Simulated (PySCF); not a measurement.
A structure optimised at PBE-D3(BJ)/def2-SVP, used in a PySCF frequency run:

```
B
O 1 1.3827
C 2 1.4693 1 95.89
H 3 1.1114 2 111.49 1 118.41
H 3 1.1114 4 109.86 2 -124.11
C 1 1.5362 2 129.62 3 180.00
C 6 1.3550 1 119.12 2 180.00
H 7 1.1037 6 122.79 1 -180.00
H 7 1.1040 8 116.46 6 180.00
H 6 1.1051 7 119.20 8 0.00
C 3 1.5625 4 116.12 5 -134.31
O 11 1.2099 3 132.32 4 65.72
```
Charge 0, spin multiplicity 1.

Q: Write its SMILES, formula and point group.

A: C=CB1OCC1=O, C4H5BO2, Cs

Q: What are its rotational constants (standard atomic weights)?

A: 4.3126, 2.1744, 1.4595 GHz
